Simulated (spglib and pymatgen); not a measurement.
PrAlRh: orthorhombic, a = 7.0729 Å, b = 4.2675 Å, c = 8.1820 Å, α = 90.00°, β = 90.00°, γ = 90.00°.

Q: Give the spacings of the planes (-1 3 -1) and (0 3 -1) and the angle between them.

A: d(-1 3 -1) = 1.375 Å, d(0 3 -1) = 1.401 Å, angle between normals 11.2°; both lie in the zone [0 -1 -3].

Q: Give the spacings of the planes (-1 -1 3) and (1 3 -2) and the angle between them.

A: d(-1 -1 3) = 2.186 Å, d(1 3 -2) = 1.320 Å, angle between normals 142.3°; both lie in the zone [-7 1 -2].

Q: Give the spacings of the planes (3 -2 2) and (-2 2 3) and the angle between them.

A: d(3 -2 2) = 1.476 Å, d(-2 2 3) = 1.518 Å, angle between normals 124.0°; both lie in the zone [-10 -13 2].

Coordinates from mp-1209554 of the Materials Project (computed, not measured). Analysis: spglib and pymatgen, 0.01 Å.
